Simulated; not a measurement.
## 87Rb NMR of paramagnetic Rb2NiO2

Aim: the shifts that the unpaired electrons of Ni give to the NMR lines of 87Rb and 17O in Rb2NiO2 at 320 K.

Program: an electronic-structure code. Level of theory: DFT, r2SCAN, plane-wave PAW, default files (PAW set soft_2), collinear spin, scalar-relativistic. Results are calculated unless marked as measured.

## (1) The structure

Symmetry: I4/mmm, No. 139, tetragonal system. Conventional cell: a = 4.166 Å, b = 4.166 Å, c = 13.146 Å, α = 90.00°, β = 90.00°, γ = 90.00°. Nearest to Rb lie 5 O at 2.89 to 2.96 Å. Nearest to Ni lie 2 O at 1.69 Å. Nearest to O lie 1 Ni at 1.69 Å and 5 Rb at 2.89 to 2.96 Å. Farther neighbours and most contacts between anions are not listed.

The cell is an entry of the Crystallography Open Database; it need not be the form that is stable at ambient conditions. The run's cell holds 10 atoms, a multiple of the primitive cell, so that one ion can be reversed against another. The atoms were relaxed beforehand at this level of theory at fixed cell, with all moments parallel.

## (2) The ferromagnetic state

With all Ni moments parallel, the spin density at each nucleus is that of the fully magnetised paramagnet.

Contents of input.yaml:

```yaml
crystal:
  lattice:
    - [0.0, -8.332, 0.0]
    - [4.166, 0.0, 0.0]
    - [-2.083, 2.083, 6.573]
  atoms:
    - { symbol: Rb, position: [0.3261515514, 0.6523018188, 0.3046036375] }
    - { symbol: Rb, position: [0.8261515514, 0.6523018188, 0.3046036375] }
    - { symbol: Rb, position: [0.1738484486, 0.3476981812, 0.6953963625] }
    - { symbol: Rb, position: [0.6738484486, 0.3476981812, 0.6953963625] }
    - { symbol: Ni, position: [0.0, 0.0, 0.0], spin: 2.0 }
    - { symbol: Ni, position: [0.5, 0.0, 0.0], spin: 2.0 }
    - { symbol: O, position: [0.4358971785, 0.8717972961, 0.7435945923] }
    - { symbol: O, position: [0.9358971785, 0.8717972961, 0.7435945923] }
    - { symbol: O, position: [0.0641028215, 0.1282027039, 0.2564054077] }
    - { symbol: O, position: [0.5641028215, 0.1282027039, 0.2564054077] }
magnetization:
  spin_polarized: true
kpoints:
  mp_grid: { grid: [3, 6, 6] }
scf:
  lower_state_search: "off"
  occupations: { method: fermi_dirac, width: 0.02 }
hamiltonian:
  xc: r2scan
output:
  efg:
    contact_densities: true
    quadrupole_moments_barn: { Rb: 0.1335, Ni: 0.162, O: -0.02558 }
  forces: false
  write_density: true
  write_potential: true
  elf: true
  volumetric_format: npy
```

Started as:

```bash
$ dft run input.yaml --threads 4 --pin off --max-ram 8192MiB --backend cpu --events-out ev --progress --plain --runs-dir out
```

Numbers of over 12 decimals in the logs are rounded to 6 here.

What it wrote:

```text
[a pick of lines, long numbers rounded; other set-up, energy and force rows are left out]
Functional definition: r2SCAN
Crystal: 10 atoms, lattice volume = 228.156 Å³
Basis set: ecut = 500 eV, 5757 PW (Γ), exchange–correlation on 256×128×216 points (64 copies of the dense FFT grid, shifted against one another)
Symmetry: 8 space group operations
Magnetic group: BNS 139.531 (UNI 1191), of the structure as read, at distance tolerance 6.1e-5 Å
k-points: 34 of 108
Functional: x = r2scan, c = r2scan; τ floored in thin density (d = 2e-4 eV/Å³)
SCF iter   1: F=-27073.011082 eV  HF=-27080.200200 eV  |F-HF|=7.19e0  |Δ(HF+E_count)|=         —  Δρ=7.06e-2 (↑2.65e-2 ↓7.06e-2)  dr2=1.10e1  dr2_τ=1.09e-1  dr2_m=2.20e0  M=4.000 μB ∫|m|=4.429 μB  β_m=0.30  ethr=3.10e-3  ⟨swp⟩=7.7  Hψ=16699  notcnv=0  defer=2
preconditioner: auto → Resta (q_TF=auto, 2.362 Å⁻¹)  ε∞=4.2  [insulator: Δε(μ)=0.475 eV  Ē_g=11.657 eV  σ=0.020 eV  W_gap=1.00  n_scr=56 (ndim 8)  ℏωp=20.9 eV  f_vac=0.000  D(μ)=0.00/eV (n_scr^D=0)  ε∞_Penn≈4.2]
SCF iter   2: F=-27077.025153 eV  HF=-27079.269468 eV  |F-HF|=2.24e0  |Δ(HF+E_count)|=   9.31e-1  Δρ=3.97e-2 (↑2.71e-2 ↓3.97e-2)  dr2=4.24e0  dr2_τ=6.82e-2  dr2_m=8.31e-1  M=4.000 μB ∫|m|=4.549 μB  β_m=0.30  ethr=3.10e-3  ⟨swp⟩=3.0  Hψ=8573  notcnv=0  defer=213  κ⁻¹=1.0e0(r=1)
SCF iter   3: F=-27078.997847 eV  HF=-27079.259264 eV  |F-HF|=2.61e-1  |Δ(HF+E_count)|=   1.02e-2  Δρ=3.32e-2 (↑1.60e-2 ↓3.32e-2)  dr2=1.49e0  dr2_τ=2.27e-2  dr2_m=8.03e-1  M=4.000 μB ∫|m|=4.525 μB  β_m=1.20  ethr=3.10e-3  ⟨swp⟩=2.9  Hψ=6898  notcnv=0  defer=190
SCF iter   4: F=-27079.228014 eV  HF=-27078.817339 eV  |F-HF|=4.11e-1  |Δ(HF+E_count)|=   4.42e-1  Δρ=1.36e-2 (↑1.36e-2 ↓1.17e-2)  dr2=7.97e-1  dr2_τ=5.53e-3  dr2_m=3.88e-2  M=4.000 μB ∫|m|=4.740 μB  β_m=1.20  ethr=1.56e-3  ⟨swp⟩=2.5  Hψ=8169  notcnv=0  defer=190  κ⁻¹=1.0e0(r=1)
SCF iter   5: F=-27079.363311 eV  HF=-27079.279330 eV  |F-HF|=8.40e-2  |Δ(HF+E_count)|=   4.62e-1  Δρ=9.28e-3 (↑8.09e-3 ↓9.28e-3)  dr2=4.29e-1  dr2_τ=2.50e-3  dr2_m=1.41e-2  M=4.000 μB ∫|m|=4.729 μB  β_m=1.20  ethr=8.30e-4  ⟨swp⟩=1.7  Hψ=6948  notcnv=0  defer=402  κ⁻¹=9.3e-2(r=2)
SCF iter   6: F=-27079.470208 eV  HF=-27079.437458 eV  |F-HF|=3.27e-2  |Δ(HF+E_count)|=   1.58e-1  Δρ=2.65e-3 (↑2.12e-3 ↓2.65e-3)  dr2=5.34e-2  dr2_τ=5.29e-4  dr2_m=2.05e-3  M=4.000 μB ∫|m|=4.704 μB  β_m=1.20  ethr=4.47e-4  ⟨swp⟩=2.5  Hψ=7867  notcnv=0  defer=414  κ⁻¹=2.5e-2(r=3)
SCF iter   7: F=-27079.481816 eV  HF=-27079.470231 eV  |F-HF|=1.16e-2  |Δ(HF+E_count)|=   3.28e-2  Δρ=2.03e-3 (↑1.50e-3 ↓2.03e-3)  dr2=2.09e-2  dr2_τ=2.17e-4  dr2_m=7.09e-4  M=4.000 μB ∫|m|=4.671 μB  β_m=1.20  ethr=5.57e-5  ⟨swp⟩=2.5  Hψ=7280  notcnv=0  defer=419  κ⁻¹=6.7e-3(r=4)
SCF iter   8: F=-27079.484474 eV  HF=-27079.478701 eV  |F-HF|=5.77e-3  |Δ(HF+E_count)|=   8.47e-3  Δρ=1.11e-3 (↑1.06e-3 ↓1.11e-3)  dr2=6.92e-3  dr2_τ=9.03e-5  dr2_m=7.85e-5  M=4.000 μB ∫|m|=4.657 μB  β_m=1.20  ethr=2.17e-5  ⟨swp⟩=2.2  Hψ=4798  notcnv=0  defer=419  κ⁻¹=1.1e-3(r=5)
SCF iter   9: F=-27079.485295 eV  HF=-27079.484774 eV  |F-HF|=5.22e-4  |Δ(HF+E_count)|=   6.07e-3  Δρ=3.24e-4 (↑3.24e-4 ↓3.19e-4)  dr2=5.59e-4  dr2_τ=1.01e-5  dr2_m=7.40e-6  M=4.000 μB ∫|m|=4.653 μB  β_m=1.20  ethr=7.21e-6  ⟨swp⟩=2.3  Hψ=7650  notcnv=0  defer=419  κ⁻¹=2.2e-4(r=6)
SCF iter  10: F=-27079.485388 eV  HF=-27079.485178 eV  |F-HF|=2.10e-4  |Δ(HF+E_count)|=   4.05e-4  Δρ=2.09e-4 (↑1.82e-4 ↓2.09e-4)  dr2=1.73e-4  dr2_τ=2.95e-6  dr2_m=2.72e-6  M=4.000 μB ∫|m|=4.651 μB  β_m=1.20  ethr=5.83e-7  ⟨swp⟩=2.7  Hψ=6513  notcnv=0  defer=419  κ⁻¹=5.1e-5(r=7)
SCF iter  11: F=-27079.485410 eV  HF=-27079.485360 eV  |F-HF|=4.96e-5  |Δ(HF+E_count)|=   1.82e-4  Δρ=1.33e-4 (↑1.02e-4 ↓1.33e-4)  dr2=5.94e-5  dr2_τ=8.22e-7  dr2_m=2.45e-6  M=4.000 μB ∫|m|=4.651 μB  β_m=1.20  ethr=1.81e-7  ⟨swp⟩=2.9  Hψ=6974  notcnv=0  defer=419  κ⁻¹=7.6e-6(r=8)
SCF iter  12: F=-27079.485433 eV  HF=-27079.485430 eV  |F-HF|=3.06e-6  |Δ(HF+E_count)|=   6.94e-5  Δρ=3.12e-5 (↑2.92e-5 ↓3.12e-5)  dr2=7.14e-6  dr2_τ=1.06e-7  dr2_m=1.77e-7  M=4.000 μB ∫|m|=4.651 μB  β_m=1.20  ethr=6.18e-8  ⟨swp⟩=2.0  Hψ=6355  notcnv=0  defer=419  κ⁻¹=1.0e-5(r=8)
SCF iter  13: F=-27079.485434 eV  HF=-27079.485434 eV  |F-HF|=6.05e-7  |Δ(HF+E_count)|=   3.85e-6  Δρ=2.78e-5 (↑1.81e-5 ↓2.78e-5)  dr2=3.26e-6  dr2_τ=2.48e-8  dr2_m=1.09e-7  M=4.000 μB ∫|m|=4.651 μB  β_m=1.20  ethr=7.44e-9  ⟨swp⟩=2.3  Hψ=5712  notcnv=0  defer=419  κ⁻¹=2.2e-6(r=8)
SCF iter  14: F=-27079.485435 eV  HF=-27079.485435 eV  |F-HF|=3.30e-7  |Δ(HF+E_count)|=   1.37e-6  Δρ=1.07e-5 (↑1.05e-5 ↓1.07e-5)  dr2=5.56e-7  dr2_τ=6.50e-9  dr2_m=5.17e-9  M=4.000 μB ∫|m|=4.651 μB  β_m=1.20  ethr=3.39e-9  ⟨swp⟩=2.5  Hψ=6169  notcnv=0  defer=419  κ⁻¹=5.8e-6(r=8)
SCF iter  15: F=-27079.485436 eV  HF=-27079.485435 eV  |F-HF|=1.11e-7  |Δ(HF+E_count)|=   3.79e-7  Δρ=4.34e-6 (↑3.76e-6 ↓4.34e-6)  dr2=8.25e-8  dr2_τ=1.67e-9  dr2_m=1.06e-9  M=4.000 μB ∫|m|=4.651 μB  ethr=1.04e-10  ⟨swp⟩=11.5  Hψ=18378  notcnv=0
SCF 1 converged in 15 iterations: F = -27079.485436 eV  dr2 = 8.25e-8
SCF converged after 15 iterations
Magnetization: 4.0000 μB (50.0000 up, 46.0000 down)
Absolute magnetization: 4.6504 μB (∫|ρ↑−ρ↓|, with the PAW one-centre terms)
Per-site moments (μB) at R_I (Å): [(7.144937289620309e-5, 1.190264), (7.144937289622158e-5, 1.190264), (7.144937289656234e-5, 1.190264), (7.144937289649032e-5, 1.190264), (1.274023, 0.695208), (1.274023, 0.695208), (0.299711, 0.695208), (0.299711, 0.695208), (0.299711, 0.695208), (0.299711, 0.695208)]
Free energy (F): -27079.485436 eV
Fermi energy:    5.433094 eV
--- PAW observables at the nuclei: V_zz in 10²¹ V/m², potentials from the cell's mean, atoms counted from 1 ---
  atom   1  Rb V_zz =    +3.595071   η = 0.0000   by run symmetry: allowed   C_q = +11.6049 MHz
            electrostatic potential = -5304.665180 V   contact ρ = 361687.764159 e/Å³   contact ρ_s (e/Å³): all electrons -0.156261, valence -0.154592
  atom   2  Rb V_zz =    +3.595071   η = 0.0000   by run symmetry: allowed   C_q = +11.6049 MHz
            electrostatic potential = -5304.665180 V   contact ρ = 361687.764159 e/Å³   contact ρ_s (e/Å³): all electrons -0.156261, valence -0.154592
  atom   3  Rb V_zz =    +3.595071   η = 0.0000   by run symmetry: allowed   C_q = +11.6049 MHz
            electrostatic potential = -5304.665180 V   contact ρ = 361687.764159 e/Å³   contact ρ_s (e/Å³): all electrons -0.156261, valence -0.154592
  atom   4  Rb V_zz =    +3.595071   η = 0.0000   by run symmetry: allowed   C_q = +11.6049 MHz
            electrostatic potential = -5304.665180 V   contact ρ = 361687.764159 e/Å³   contact ρ_s (e/Å³): all electrons -0.156261, valence -0.154592
  atom   5  Ni V_zz =    +0.881551   η = 0.0000   by run symmetry: allowed   C_q = +3.4532 MHz
            electrostatic potential = -3563.944789 V   contact ρ = 130300.839536 e/Å³   contact ρ_s (e/Å³): all electrons -2.239904, valence +1.787150
  atom   6  Ni V_zz =    +0.881551   η = 0.0000   by run symmetry: allowed   C_q = +3.4532 MHz
            electrostatic potential = -3563.944789 V   contact ρ = 130300.839536 e/Å³   contact ρ_s (e/Å³): all electrons -2.239904, valence +1.787150
  atom   7  O  V_zz =    -1.385096   η = 0.0000   by run symmetry: allowed   C_q = +0.8567 MHz
            electrostatic potential = -621.048209 V   contact ρ = 2153.566904 e/Å³   contact ρ_s (e/Å³): all electrons +0.373895, valence +1.052643
  atom   8  O  V_zz =    -1.385096   η = 0.0000   by run symmetry: allowed   C_q = +0.8567 MHz
            electrostatic potential = -621.048209 V   contact ρ = 2153.566904 e/Å³   contact ρ_s (e/Å³): all electrons +0.373895, valence +1.052643
  atom   9  O  V_zz =    -1.385096   η = 0.0000   by run symmetry: allowed   C_q = +0.8567 MHz
            electrostatic potential = -621.048209 V   contact ρ = 2153.566904 e/Å³   contact ρ_s (e/Å³): all electrons +0.373895, valence +1.052643
  atom  10  O  V_zz =    -1.385096   η = 0.0000   by run symmetry: allowed   C_q = +0.8567 MHz
            electrostatic potential = -621.048209 V   contact ρ = 2153.566904 e/Å³   contact ρ_s (e/Å³): all electrons +0.373895, valence +1.052643
--- Band table (eV; the first three rows and the last of 68) ---
  k-point 0 ↑: bands = ["-103.3845", "-103.3845", "-63.3620", "-63.3619", "-61.6907", "-61.6906", "-61.6906", "-61.6906", "-22.1065", "-22.0431", "-22.0291", "-22.0117", "-13.6452", "-13.5883", "-13.1411", "-13.1074", "-6.0860", "-5.8752", "-5.7817", "-5.6067", "-5.6067", "-5.5273", "-5.4696", "-5.4464", "-5.4225", "-5.4122", "-5.4122", "-5.3956", "-0.2022", "-0.1666", "0.1366", "0.2225", "0.3498", "0.3498", "1.9340", "2.3232", "2.3946", "2.4464", "2.6001", "2.6001", "2.8952", "2.9350", "2.9899", "3.0259", "3.3209", "3.6552", "3.9193", "4.0736", "4.2849", "4.2849", "7.7936", "8.6764", "9.9985", "10.3367", "10.8809", "10.9881", "11.1083", "11.3272", "11.6472", "12.4596"]
  k-point 1 ↑: bands = ["-103.3845", "-103.3845", "-63.3620", "-63.3620", "-61.6907", "-61.6906", "-61.6906", "-61.6906", "-22.1033", "-22.0431", "-22.0291", "-22.0150", "-13.6453", "-13.5959", "-13.1410", "-13.0999", "-6.0403", "-5.8999", "-5.7453", "-5.6117", "-5.6117", "-5.5533", "-5.4544", "-5.4464", "-5.4419", "-5.4225", "-5.4067", "-5.4067", "-0.2021", "-0.1707", "0.1332", "0.2225", "0.3436", "0.3436", "1.9487", "2.3229", "2.3752", "2.4400", "2.6160", "2.6160", "2.8949", "2.9359", "2.9902", "3.0259", "3.2850", "3.6657", "3.9093", "4.0736", "4.2799", "4.2799", "8.0210", "8.6492", "9.9129", "10.3506", "10.7995", "10.8875", "11.0094", "11.2933", "11.9956", "12.0116"]
  k-point 2 ↑: bands = ["-103.3845", "-103.3845", "-63.3620", "-63.3620", "-61.6907", "-61.6906", "-61.6906", "-61.6906", "-22.0959", "-22.0431", "-22.0291", "-22.0225", "-13.6453", "-13.6107", "-13.1410", "-13.0854", "-5.9269", "-5.9000", "-5.7453", "-5.6210", "-5.6210", "-5.5545", "-5.5533", "-5.4544", "-5.4464", "-5.4225", "-5.3964", "-5.3964", "-0.2188", "-0.1707", "0.1332", "0.2225", "0.3315", "0.3315", "1.9487", "2.3229", "2.3978", "2.4400", "2.6480", "2.6480", "2.8942", "2.9359", "2.9902", "3.0260", "3.1736", "3.6657", "3.9093", "4.0736", "4.2698", "4.2698", "8.5991", "8.6492", "9.7840", "10.0816", "10.3506", "10.8876", "11.0094", "11.5688", "11.5688", "11.6555"]
  k-point 33 ↓: bands = ["-101.0524", "-101.0524", "-60.3535", "-60.3534", "-59.8062", "-59.8062", "-59.8062", "-59.8062", "-22.0385", "-22.0294", "-22.0245", "-22.0156", "-12.9729", "-12.9467", "-12.4073", "-12.3784", "-5.9105", "-5.8706", "-5.8665", "-5.7808", "-5.7766", "-5.6434", "-5.6135", "-5.5831", "-5.5506", "-5.5157", "-5.4770", "-5.4426", "0.2217", "0.2393", "1.9654", "2.1082", "2.1331", "2.1974", "2.6559", "2.7325", "2.8588", "3.0834", "3.1474", "3.2129", "3.8971", "4.0583", "4.0967", "4.2025", "4.3191", "4.3966", "6.3991", "6.4974", "6.5126", "6.5645", "8.8518", "8.8522", "9.5682", "10.2192", "10.7909", "10.8980", "11.0996", "11.1297", "12.4646", "12.6392"]
```

Run time: 54 s. Hardware: 4 threads of Arm Neoverse V1, shared host; peak memory 1.6 GiB; 3.4 min of CPU time.

The cell holds 4.00 μB on 2 Ni, so S = 1.00. The contact field is B = (2μ₀/3) μB ρ_s, 7.769 T for 1 e/Å³, and A_iso = γB/(2πS) sums over all ions. The valence part leaves out the polarisation of the shells that the files keep in the core (H has none; for Li and Na most or all inner electrons count as valence):

```csv
site,atom,atoms in cell,links to Ni,field (T),valence part (T),A_iso (MHz)
Rb,1,4,5 Ni through links of 96° (4) and 180° (1),-1.21,-1.20,-17.0
O,7,4,bonded to 1 Ni at 1.69 Å,2.90,8.18,-16.8
```

[end of part 1 of 2]

[Logs are printed without paths, hosts, clocks, repeated set-up lines and the standing remarks that a program may print on its own settings, such as how far it seeks lower states.]

[Hosts, paths, dates, database ids (printed as entryN), source tags and the programs' standing remarks are cut or masked in the printed files.]
